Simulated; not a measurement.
# Photoemission of the MXene Hf3N2 with F ends, part 2 of 2

Aim: core-level components, unfolded bands and work function of the MXene Hf3N2 with F ends.

DFT, PBE, plane-wave PAW, default files, scalar-relativistic (the session's first sound run).

So far, work function, upper face (eV): step 2 (relaxing the atoms) 3.22.

### Step 3. Layer-resolved bands, DOS and potential (continued)

Shapes are the site's partial DOS without matrix elements, which overweights lines from ligand s bands. Emission peaks, by row:

| line | energy (eV) | height (%) |
| --- | --- | --- |
| F K | -8.2 | 100 |
| F K | -6.25 | 8.058 |
| F K, E along x | -8.1 | 98.44 |
| F K, E along x | -6.25 | 6.417 |
| F K, E along y | -8.1 | 98.44 |
| F K, E along y | -6.25 | 6.417 |
| F K, E along z | -8.25 | 109.2 |
| F K, E along z | -6.25 | 11.34 |
| Hf L-beta5 | -6 | 100 |
| Hf L-beta5 | -1.8 | 90.07 |
| N K | -8.4 | 10.43 |
| N K | -7.4 | 22.41 |
| N K | -6 | 100 |
| N K | -0.65 | 5.491 |
| N K, E along x | -8.3 | 11 |
| N K, E along x | -7.45 | 23.68 |
| N K, E along x | -6.1 | 100.3 |
| N K, E along y | -8.3 | 11 |
| N K, E along y | -7.45 | 23.68 |
| N K, E along y | -6.1 | 100.3 |
| N K, E along z | -8.65 | 11.77 |
| N K, E along z | -7.35 | 21.3 |
| N K, E along z | -5.75 | 111.7 |
| N K, E along z | -0.6 | 8.316 |

Recipe: projected DOS times atomic cross section and asymmetry factor (unpolarised light, 54.7° from the beam), occupied states only, Fermi edge at 77 K, a Lorentzian width of 0.2 eV growing by 0 eV per eV of binding energy, and a resolution of 0.35 eV. Each atom is damped by exp[−depth/(λ cos θ)], θ = 75° from the normal, λ from the universal curve. Curves are cut 10 eV under the photon energy, above any shell that the free atom's threshold puts out of reach, or at the lower edge of the window: 11.2 eV at 21.2 eV, 28.4 eV at 60 eV, 28.4 eV at 1486.7 eV and 28.4 eV at 8047.8 eV. A star in tables and legends marks shells that hold the states left over by the projection (0.3 % of the filled ones), a stand-in for orbitals that the files don't project on. Matrix elements of the solid and inelastic losses aren't modelled, nor non-dipole terms, which matter above 3 keV.

How the area divides among the shells (%):

| shell | 21.2 eV | 60 eV | 1486.7 eV | 8047.8 eV |
| --- | --- | --- | --- | --- |
| F 2s | 0.0 | 7.9 | 1.9 | 6.8 |
| F 2p | 41.9 | 74.0 | 0.5 | 0.4 |
| Hf 6s | 0.0 | 0.0 | 0.1 | 1.8 |
| Hf 5d | 35.2 | 3.8 | 2.6 | 15.2 |
| Hf 4f | 0.0 | 9.7 | 94.4 | 73.8 |
| N 2s | 0.0 | 0.9 | 0.5 | 1.7 |
| N 2p | 22.9 | 3.6 | 0.1 | 0.0 |

Cross sections used, in Mb an electron:

| shell | 21.2 eV | 60 eV | 1486.7 eV | 8047.8 eV |
| --- | --- | --- | --- | --- |
| F 2s | - | 0.35 | 0.0014 | 1.2e-5 |
| F 2p | 2.0 | 1.1 | 1.3e-4 | 2.1e-7 |
| Hf 6s | 0.019 | 0.012 | 2.0e-4 | 1.0e-5 |
| Hf 5d | 4.4 | 0.33 | 1.0e-3 | 1.2e-5 |
| Hf 4f | - | 0.17 | 0.0073 | 1.2e-5 |
| N 2s | - | 0.42 | 5.8e-4 | 4.1e-6 |
| N 2p | 3.1 | 0.61 | 2.8e-5 | 3.6e-8 |

Regions along c: top from 12.7 to 18.8 Å, middle from 10.5 to 11.8 Å. The top region's edge passes close to a layer, so the weights are only a guide.

States with weight above 0.08 nearest the zero at K of the zone, within the window kept, -8.0 to 1.6 eV (levels that the program groups as degenerate share a row):

| E (eV) | weight, total | weight, top | weight, middle |
| --- | --- | --- | --- |
| -7.54 | 1.00 | 0.20 | 0.05 |
| -6.42 | 2.00 | 0.32 | 0.23 |
| -6.14 | 1.00 | 0.23 | 0.04 |
| -5.88 | 2.00 | 0.47 | 0.41 |
| 0.01 | 2.00 | 0.59 | 0.45 |
| 0.22 | 1.00 | 0.31 | 0.12 |
| 0.93 | 1.00 | 0.44 | 0.01 |
| 1.26 | 2.00 | 0.81 | 0.08 |

States with weight above 0.08 nearest the zero at Γ of the zone, within the window kept, -8.0 to 1.6 eV (levels that the program groups as degenerate share a row):

| E (eV) | weight, total | weight, top | weight, middle |
| --- | --- | --- | --- |
| -5.92 | 2.00 | 0.38 | 0.27 |
| -5.43 | 1.00 | 0.31 | 0.08 |
| -4.78 | 2.00 | 0.48 | 0.05 |
| -0.52 | 1.00 | 0.21 | 0.29 |
| -0.44 | 2.00 | 0.50 | 0.61 |
| 0.23 | 1.00 | 0.37 | 0.05 |
| 0.38 | 1.00 | 0.37 | 0.05 |
| 0.91 | 2.00 | 0.89 | 0.01 |
| 1.44 | 1.00 | 0.41 | 0.05 |
| 1.53 | 1.00 | 0.37 | 0.04 |

States with weight above 0.08 nearest the zero at M of the zone, within the window kept, -8.0 to 1.6 eV (levels that the program groups as degenerate share a row):

| E (eV) | weight, total | weight, top | weight, middle |
| --- | --- | --- | --- |
| -7.58 | 1.00 | 0.30 | 0.08 |
| -6.29 | 1.00 | 0.21 | 0.08 |
| -6.23 | 1.00 | 0.24 | 0.20 |
| -6.00 | 1.00 | 0.17 | 0.08 |
| -5.48 | 1.00 | 0.28 | 0.14 |
| -4.95 | 1.00 | 0.20 | 0.05 |
| -3.56 | 1.00 | 0.23 | 0.27 |
| -0.81 | 1.00 | 0.36 | 0.03 |

The largest force component on a free atom is 0.012 eV/Å, so the atoms are at rest for these settings too. At the Fermi level the DOS is 1.66 states/eV a cell, and on the broadened curves Hf 5d holds 81 % of the total there.

### Step 4. With spin–orbit coupling

This step: DFT, PBE, plane-wave PAW, default files, with spin-orbit coupling.

Spin–orbit coupling splits and shifts levels of heavy atoms, so the bands are solved again with spinors.

File input.yaml:

```yaml
crystal:
  lattice:
    - [3.209040986, 0.0, 0.0]
    - [-1.604520493, 2.7791110157, 0.0]
    - [0.0, 0.0, 22.3]
  atoms:
    - { symbol: F, position: [0.6666666667, 0.3333333333, 0.6749541578] }
    - { symbol: Hf, position: [0.3333333333, 0.6666666667, 0.6132482336] }
    - { symbol: "N", position: [0.0, 0.0, 0.5606838013] }
    - { symbol: Hf, position: [0.6666666667, 0.3333333333, 0.5] }
    - { symbol: "N", position: [0.3333333333, 0.6666666667, 0.4393161987] }
    - { symbol: Hf, position: [0.0, 0.0, 0.3867517664] }
    - { symbol: F, position: [0.6666666667, 0.3333333333, 0.3250458422] }
kpoints:
  mp_grid: { grid: [12, 12, 1] }
  band_path:
    path:
      - [0.3333333333333, 0.3333333333333, 0.0]
      - [0.0, 0.0, 0.0]
      - [0.5, 0.0, 0.0]
      - [0.3333333333333, 0.3333333333333, 0.0]
    npoints: 20
scf:
  occupations: { method: fermi_dirac, width: 0.05 }
  n_extra_bands: 16
hamiltonian:
  xc: pbe
  pseudopotentials: { kind: paw_fr }
output:
  forces: true
  write_potential: true
  volumetric_format: []
  fatbands: true
magnetization:
  noncollinear: true
  spin_orbit: true
```

The run is started by

```
$ dft run input.yaml --threads 8 --pin off --max-ram 12288MiB --backend cpu --events-out ev --progress --plain --runs-dir out
```

Elapsed: 2.1 min, on 8 threads of Arm Neoverse V1, shared host; peak memory 3.2 GiB.

This step gave:

```
free energy               : -49613.5503 eV
energy at zero smearing   : -49613.5432 eV
smearing term TS          : 0.01413 eV
Fermi energy              : 6.870 eV
work function, upper face : 3.218 eV
work function, lower face : 3.218 eV
```

Electronic bands along the path, in eV, zero at the Fermi level; # counts the bands kept:

| point | #1 | #2 | #3 | #4 | #5 | #6 | #7 | #8 |
| --- | --- | --- | --- | --- | --- | --- | --- | --- |
| K | -0.01 | -0.01 | 0.03 | 0.03 | 0.21 | 0.21 | 0.94 | 0.94 |
| halfway | -1.49 | -1.49 | -1.31 | -1.31 | 0.19 | 0.19 | 0.63 | 0.63 |
| Γ | -0.60 | -0.60 | -0.54 | -0.54 | -0.26 | -0.26 | 0.24 | 0.24 |
| halfway | -2.40 | -2.40 | -0.42 | -0.42 | 0.37 | 0.37 | 0.94 | 0.94 |
| M | -3.55 | -3.55 | -0.80 | -0.80 | 1.75 | 1.75 | 2.52 | 2.52 |
| halfway | -2.27 | -2.27 | -0.29 | -0.29 | 1.29 | 1.29 | 1.67 | 1.67 |
| K | -0.01 | -0.01 | 0.03 | 0.03 | 0.21 | 0.21 | 0.94 | 0.94 |

The two runs compared:

| quantity | this run | base run | difference |
| --- | --- | --- | --- |
| work function, upper face (eV) | 3.2178 | 3.2155 | 0.00230 |
| work function, lower face (eV) | 3.2178 | 3.2155 | 0.00230 |

Of the bands kept, 4 cross the Fermi level on this path (spinor bands, one electron each).

### Step 5. Core holes

This step: DFT, PBE, plane-wave PAW, default files, scalar-relativistic.

System of this step: Hf3N2F2. The cell holds 28 atoms: 8 F, 12 Hf and 8 N. Its edges and angles: a = 6.418 Å, b = 6.418 Å, c = 22.300 Å, α = 90.0°, β = 90.0°, γ = 120.0°. It derives from Hf3N2. How the cell was made: MXene sheet; termination: F; lattice typed at the start. Regions: L1, 4 atoms (4 F); L2, 4 atoms (4 Hf); L3, 4 atoms (4 N); in, 8 atoms (4 Hf and 4 N); rest, 8 atoms (4 Hf and 4 F). Vacuum lies along c.

XPS shifts tell sites apart. Each chosen atom gets a core hole in a self-consistent pass of its own, in a cell repeated 2×2×1 to part the hole from its images.

File input.yaml:

```yaml
crystal:
  lattice:
    - [6.418081972, 0.0, 0.0]
    - [-3.209040986, 5.5582220313, 0.0]
    - [0.0, 0.0, 22.3]
  atoms:
    - { symbol: F, position: [0.3333333333, 0.1666666667, 0.6749541578] }
    - { symbol: F, position: [0.3333333333, 0.6666666667, 0.6749541578] }
    - { symbol: F, position: [0.8333333333, 0.1666666667, 0.6749541578] }
    - { symbol: F, position: [0.8333333333, 0.6666666667, 0.6749541578] }
    - { symbol: Hf, position: [0.1666666667, 0.3333333333, 0.6132482336] }
    - { symbol: Hf, position: [0.1666666667, 0.8333333333, 0.6132482336] }
    - { symbol: Hf, position: [0.6666666667, 0.3333333333, 0.6132482336] }
    - { symbol: Hf, position: [0.6666666667, 0.8333333333, 0.6132482336] }
    - { symbol: "N", position: [0.0, 0.0, 0.5606838013] }
    - { symbol: "N", position: [0.0, 0.5, 0.5606838013] }
    - { symbol: "N", position: [0.5, 0.0, 0.5606838013] }
    - { symbol: "N", position: [0.5, 0.5, 0.5606838013] }
    - { symbol: Hf, position: [0.3333333333, 0.1666666667, 0.5] }
    - { symbol: Hf, position: [0.3333333333, 0.6666666667, 0.5] }
    - { symbol: Hf, position: [0.8333333333, 0.1666666667, 0.5] }
    - { symbol: Hf, position: [0.8333333333, 0.6666666667, 0.5] }
    - { symbol: "N", position: [0.1666666667, 0.3333333333, 0.4393161987] }
    - { symbol: "N", position: [0.1666666667, 0.8333333333, 0.4393161987] }
    - { symbol: "N", position: [0.6666666667, 0.3333333333, 0.4393161987] }
    - { symbol: "N", position: [0.6666666667, 0.8333333333, 0.4393161987] }
    - { symbol: Hf, position: [0.0, 0.0, 0.3867517664] }
    - { symbol: Hf, position: [0.0, 0.5, 0.3867517664] }
    - { symbol: Hf, position: [0.5, 0.0, 0.3867517664] }
    - { symbol: Hf, position: [0.5, 0.5, 0.3867517664] }
    - { symbol: F, position: [0.3333333333, 0.1666666667, 0.3250458422] }
    - { symbol: F, position: [0.3333333333, 0.6666666667, 0.3250458422] }
    - { symbol: F, position: [0.8333333333, 0.1666666667, 0.3250458422] }
    - { symbol: F, position: [0.8333333333, 0.6666666667, 0.3250458422] }
kpoints:
  mp_grid: { grid: [6, 6, 1] }
scf:
  occupations: { method: fermi_dirac, width: 0.05 }
  n_extra_bands: 8
hamiltonian:
  xc: pbe
  pseudopotentials: { kind: paw }
output:
  forces: true
  write_potential: true
  volumetric_format: []
  core_levels:
    shells: { F: "1s", Hf: "4f", "N": "1s" }
    counted_from: fermi_level
    add_spin: false
```

Wall time 2.4 min (8 threads); peak memory 5.5 GiB; 19 min of CPU time.

Numbers from this step:

```
free energy               : -198230.7773 eV
energy at zero smearing   : -198230.7503 eV
smearing term TS          : 0.05400 eV
Fermi energy              : 6.873 eV
symmetry operations       : 48
work function, upper face : 3.216 eV
work function, lower face : 3.216 eV
```

Levels are total-energy differences with one electron taken from the core. The electron goes to the Fermi level, so the difference is a binding energy from E_F. The hole's nearest image is 6.4 Å away, and the holes carry no spin, so absolute levels are rough.

| atom | region | shell | level (eV) | shift (eV) | potential at nucleus, shift (V) | j lines (eV) | doubts |
| --- | --- | --- | --- | --- | --- | --- | --- |
| F1 | layer 1 | 1s | 685.49 | - | +0.00 | - | - |
| Hf5 | layer 2 | 4f | 16.75 | +0.27 | +0.59 | 17.70 / 16.04 | dataset error 0.04 eV |
| N9 | layer 3 | 1s | 397.75 | - | +0.00 | - | - |
| Hf13 | inner group | 4f | 16.48 | +0.00 | +0.00 | 17.43 / 15.77 | dataset error 0.04 eV |

Levels of p, d and f shells are means over their two j lines, weighted by degeneracy; the splitting comes from the atom's own solve. Shifts count from the last listed atom of each element. A higher potential at the nucleus binds core electrons more tightly, so that column is a rough initial-state shift.

The Hf 4f lines of the listed atoms alone (other atoms of the cell aren't counted), as Gaussians 0.3 eV wide, no depth weighting. Intensity against Hf 4f level; read off at these points:

| Hf 4f level (eV) | intensity (%) |
| --- | --- |
| 15.20 | 0.00419 |
| 15.40 | 1.34 |
| 15.60 | 36.5 |
| 15.80 | 99.2 |
| 16.00 | 99.6 |
| 16.20 | 39.6 |
| 16.40 | 1.60 |
| 16.60 | 0.00557 |
| 16.80 | 2.9e-4 |
| 17.00 | 0.200 |
| 17.20 | 12.1 |
| 17.40 | 66.5 |
| 17.49 | 75.0 |
| 17.60 | 74.5 |
| 17.80 | 50.4 |
| 18.00 | 4.53 |
| 18.20 | 0.0357 |
| 18.40 | 0 |

### Step 6. Constant-energy maps

System of this step: Hf3N2F2. The cell holds 7 atoms: 2 F, 3 Hf and 2 N. Cell: a = 3.209 Å, b = 3.209 Å, c = 22.300 Å, α = 90.0°, β = 90.0°, γ = 120.0°. It derives from Hf3N2. How the cell was made: MXene sheet; termination: F; lattice typed at the start. Regions: L1, 1 atom (1 F); L2, 1 atom (1 Hf); L3, 1 atom (1 N); in, 2 atoms (1 Hf and 1 N); rest, 2 atoms (1 Hf and 1 F). Vacuum lies along c.

Analysers record intensity over the zone at fixed energy, so the same weights are taken on a square grid of wave vectors.

File input.yaml:

```yaml
crystal:
  lattice:
    - [3.209040986, 0.0, 0.0]
    - [-1.604520493, 2.7791110157, 0.0]
    - [0.0, 0.0, 22.3]
  atoms:
    - { symbol: F, position: [0.6666666667, 0.3333333333, 0.6749541578] }
    - { symbol: Hf, position: [0.3333333333, 0.6666666667, 0.6132482336] }
    - { symbol: "N", position: [0.0, 0.0, 0.5606838013] }
    - { symbol: Hf, position: [0.6666666667, 0.3333333333, 0.5] }
    - { symbol: "N", position: [0.3333333333, 0.6666666667, 0.4393161987] }
    - { symbol: Hf, position: [0.0, 0.0, 0.3867517664] }
    - { symbol: F, position: [0.6666666667, 0.3333333333, 0.3250458422] }
kpoints:
  mp_grid: { grid: [12, 12, 1] }
scf:
  occupations: { method: fermi_dirac, width: 0.05 }
  n_extra_bands: 6
hamiltonian:
  xc: pbe
  pseudopotentials: { kind: paw }
output:
  forces: true
  write_potential: true
  volumetric_format: []
  eigenstates:
    kpoints:
      - [0.2931431, -0.2587276, 0.0]
      - [0.3520479, -0.2881799, 0.0]
      - [0.4109526, -0.3176323, 0.0]
      - [0.4698573, -0.3470847, 0.0]
      - [-0.4712379, -0.3765371, 0.0]
      - [-0.4123332, -0.4059894, 0.0]
      # [... 163 more points ...]
      - [-0.0589047, 0.0294524, 0.0]
      - [0.0, 0.0, 0.0]
    e_range: [-3.0, 1.5]
    unfold:
      supercell_matrix: [[1, 0, 0], [0, 1, 0], [0, 0, 1]]
      layers:
        axis: 3
        edges: [0.156951, 0.431614, 0.473094, 0.526906, 0.568386, 0.843049]
```

The job ended after 14 s (8 threads; peak memory 1.4 GiB; 1.8 min of CPU time).

This step gave:

- free energy: -49557.6943 eV
- energy at zero smearing: -49557.6876 eV
- smearing term TS: 0.01350 eV
- symmetry operations: 12

A(k, E = +0.00 eV), top over kx and ky. Zero: Fermi level; centre [0, 0, 0]; axes [1, 0, 0], [0, 1, 0].

Ten even steps from '0' (0.01 eV⁻¹) to '9' (1.65 eV⁻¹):
```
0000019116000006119100000
2787620081000001800267872
0243105110000000115013420
1598320121000001210238951
1100052011000001102500011
0000001629000009261000000
0000000565700075650000000
0000000081210121800000000
4000000031000001300000004
8000000001002001000000008
1520000001161611000000251
0017997201211121027997100
1800242000411140002420081
0017997201211121027997100
1520000001161611000000251
8000000001002001000000008
4000000031000001300000004
0000000081210121800000000
0000000565700075650000000
0000001629000009261000000
1100052011000001102500011
1598320121000001210238951
0243105110000000115013420
2787620081000001800267872
0000019116000006119100000
```
Columns: kx (Å⁻¹) from -1.38 to 1.38; rows upwards: ky (Å⁻¹) from -1.38 to 1.38.

A(k, E = -0.50 eV), top over kx and ky. Zero: Fermi level; centre [0, 0, 0]; axes [1, 0, 0], [0, 1, 0].

Ten even steps from '0' (0.04 eV⁻¹) to '9' (2.14 eV⁻¹):
```
6666100100610160010016666
1151000900600060090001511
0000020500500050050200000
0005000500500050050005000
6652000230610160320002566
7312620103521253010262137
6100025100275720015200016
6100002600063600062000016
2610001540012100451000162
1044112641002001462114401
2000367622103012267630002
6000210004346434000120006
4090000000059500000000904
6000210004346434000120006
2000367622103012267630002
1044112641002001462114401
2610001540012100451000162
6100002600063600062000016
6100025100275720015200016
7312620103521253010262137
6652000230610160320002566
0005000500500050050005000
0000020500500050050200000
1151000900600060090001511
6666100100610160010016666
```
Columns: kx (Å⁻¹) from -1.38 to 1.38; rows upwards: ky (Å⁻¹) from -1.38 to 1.38.

In the map at +0.00 eV the intensity peaks 1.55 Å⁻¹ from the map's centre (the map runs past the first zone), and 21 % of the points pass 30 % of that peak; the grid step of 0.12 Å⁻¹ is coarse against sharp contours.

### Step 7. Results

* work function: 3.22 eV
* Hf core shifts among the listed atoms, from the last listed one: +0.00 to +0.27 eV

What this shows: The Fermi level of the MXene Hf3N2 with F ends lies 3.22 eV below the vacuum. Core shifts: Hf +0.00 to +0.27 eV. Among the sites run, the most bound Hf 4f level is that of Hf5 (layer 2), bonded to 3 F and 3 N; the least bound, 0.27 eV shallower, that of Hf13 (inner group), bonded to 6 N. That is the order that electronegative neighbours give as a rule, though screening of the hole enters too. At 21.2 eV the valence spectrum has its highest listed peaks within 10.8 eV at 6.0 eV (N 2p) and 8.2 eV (F 2p). The shell named is the one with most of the intensity, cross sections included, not always the one with most states there. With spin-orbit coupling on, the work function stays within 0.02 eV. Semilocal functionals put filled localised shells such as Hf 4f too near the top of the filled states. Small or evenly spaced maxima in the DOS and spectra can be ripples of the k-mesh.

[Logs are printed without paths, hosts, clocks, repeated set-up lines and the standing remarks that a program may print on its own settings, such as how far it seeks lower states.]

[Hosts, paths, dates, database ids (printed as entryN), source tags and the programs' standing remarks are cut or masked in the printed files.]

[Maps of the electrostatic potential energy from the program leave out the sawtooth potential of an applied field or a dipole correction, so their vacuum need not be flat; work functions include it.]
